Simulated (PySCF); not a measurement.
Gas-phase reaction: 2 AlCl3.NH3 → AlH + N2 + 5 HCl + AlCl

Energies from PySCF, thermal terms from the rigid-rotor harmonic-oscillator model, ideal gas at 1 bar. † marks an energy on the PBE0/def2-TZVP geometry and frequencies; other levels use their own. CCSD(T) freezes the core. All species are closed-shell singlets. Adducts (AlCl3.NH3) have no counterpoise correction, and HF, PBE, BLYP, B3LYP and PBE0 lack dispersion. CCSD(T) isn't extrapolated to the basis-set limit.

CCSD(T)/def2-SVP† gives ΔH°(298 K) = 1250 kJ.

Problem. What do M06-2X/def2-TZVP†, PBE0/def2-TZVP, ωB97X-V/def2-TZVP† give?

Solution. M06-2X/def2-TZVP†: 1347 kJ; PBE0/def2-TZVP: 1329 kJ; ωB97X-V/def2-TZVP†: 1346 kJ. For scale, ΔH°(298 K) is 1250 kJ at this level, 1314 kJ at ωB97M-V/def2-TZVP†, and runs from 1144 to 1586 kJ over the 19 levels computed.
